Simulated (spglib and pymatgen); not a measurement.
```
CELL_PARAMETERS angstrom
      9.54955    -1.93921     0.00000
      9.54955     1.93921     0.00000
     -2.12563     0.00000     9.05647
ATOMIC_POSITIONS crystal
  K  0.50000 0.50000 0.50000
  In 0.28731 0.28731 0.66218
  In 0.71269 0.71269 0.33782
  In 0.35500 0.35500 0.09156
  In 0.64500 0.64500 0.90844
  In 0.00000 0.00000 0.00000
  S  0.16459 0.16459 0.47569
  S  0.83541 0.83541 0.52431
  S  0.06885 0.06885 0.78380
  S  0.93115 0.93115 0.21620
  S  0.41450 0.41450 0.87578
  S  0.58550 0.58550 0.12422
  S  0.23802 0.23802 0.15413
  S  0.76198 0.76198 0.84587
```

Compute the reciprocal basis b1, b2, b3 (a_i·b_j = 2π δ_ij).

rows in 1/Å:
```
 0.3290  -1.6200   0.0772
 0.3290   1.6200   0.0772
 0.0000   0.0000   0.6938
```

Zone volume 0.7395 Å⁻³.

How many irreducible k-points remain of a Γ-centred 6×6×4 mesh, with time reversal?

47 of 144.

Structure: Materials Project mp-22199, relaxed with DFT. (spglib and pymatgen; tolerance 0.01 Å.)
